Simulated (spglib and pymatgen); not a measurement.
An unreduced description of a crystal follows.

```cif
data_Fe30Ga4Tm4
_chemical_formula_sum 'Fe30 Ga4 Tm4'
_space_group_name_H-M_alt 'P 1'
_space_group_IT_number 1
_cell_length_a 8.52424
_cell_length_b 14.76442
_cell_length_c 11.91894
_cell_angle_alpha 51.730
_cell_angle_beta 110.952
_cell_angle_gamma 150.000
loop_
_space_group_symop_operation_xyz
  'x, y, z'
loop_
_atom_site_label
_atom_site_type_symbol
_atom_site_fract_x
_atom_site_fract_y
_atom_site_fract_z
_atom_site_occupancy
Fe1 Fe 0.26256 0.09749 0.48718 1
Fe2 Fe 0.25088 0.42079 0.49886 1
Fe3 Fe 0.26256 0.09749 0.98718 1
Fe4 Fe 0.77918 0.27913 0.47550 1
Fe5 Fe 0.76256 0.09749 0.48718 1
Fe6 Fe 0.26256 0.59749 0.98718 1
Fe7 Fe 0.90382 0.20811 0.23718 1
Fe8 Fe 0.20316 0.20811 0.23718 1
Fe9 Fe 0.40382 0.37813 0.73718 1
Fe10 Fe 0.76930 0.77419 0.47550 1
Fe11 Fe 0.27918 0.94415 0.97550 1
Fe12 Fe 0.12130 0.81685 0.23718 1
Fe13 Fe 0.76256 0.59749 0.48718 1
Fe14 Fe 0.62130 0.98687 0.73718 1
Fe15 Fe 0.27424 0.77419 0.47550 1
Fe16 Fe 0.77424 0.94415 0.97550 1
Fe17 Fe 0.71322 0.37813 0.73718 1
Fe18 Fe 0.76256 0.59749 0.98718 1
Fe19 Fe 0.32196 0.98687 0.73718 1
Fe20 Fe 0.75582 0.42079 0.49886 1
Fe21 Fe 0.31190 0.67747 0.73718 1
Fe22 Fe 0.82196 0.51751 0.23718 1
Fe23 Fe 0.75088 0.25083 0.99886 1
Fe24 Fe 0.81190 0.81685 0.23718 1
Fe25 Fe 0.26930 0.43921 0.97550 1
Fe26 Fe 0.21322 0.51751 0.23718 1
Fe27 Fe 0.70316 0.67747 0.73718 1
Fe28 Fe 0.24594 0.25083 0.99886 1
Fe29 Fe 0.25582 0.75577 0.99886 1
Fe30 Fe 0.74594 0.91585 0.49886 1
Ga1 Ga 0.16407 0.83233 0.58567 1
Ga2 Ga 0.36105 0.36265 0.38869 1
Ga3 Ga 0.86105 0.52931 0.88869 1
Ga4 Ga 0.66407 0.66567 0.08567 1
Tm1 Tm 0.51256 0.18082 0.23718 1
Tm2 Tm 0.01256 0.01416 0.73718 1
Tm3 Tm 0.51256 0.84749 0.23718 1
Tm4 Tm 0.01256 0.34749 0.73718 1
```

### Question
Determine the space group and list the independent atoms.

### Answer
Hexagonal, point group 6/mmm, Pearson symbol hP38; the primitive cell holds 38 atoms. Sites, in one of the equivalent choices of origin:

Space group P6₃/mmc (No. 194); a = b = 8.524 Å, c = 8.331 Å, α = β = 90.00°, γ = 120.00°

| atom | site | symmetry | x | y | z |
|---|---|---|---|---|---|
| Tm | 2b | -6m2 | 0.0000 | 0.0000 | 0.2500 |
| Tm | 2d | -6m2 | 0.6667 | 0.3333 | 0.2500 |
| Ga | 4f | 3m. | 0.3333 | 0.6667 | 0.0985 |
| Fe | 6g | .2/m. | 0.5000 | 0.5000 | 0.5000 |
| Fe | 12j | m.. | 0.0306 | 0.3606 | 0.2500 |
| Fe | 12k | .m. | 0.3300 | 0.1650 | 0.0117 |

Structure: Materials Project mp-1203778, relaxed with DFT. Worked out with spglib and pymatgen to 0.01 Å.
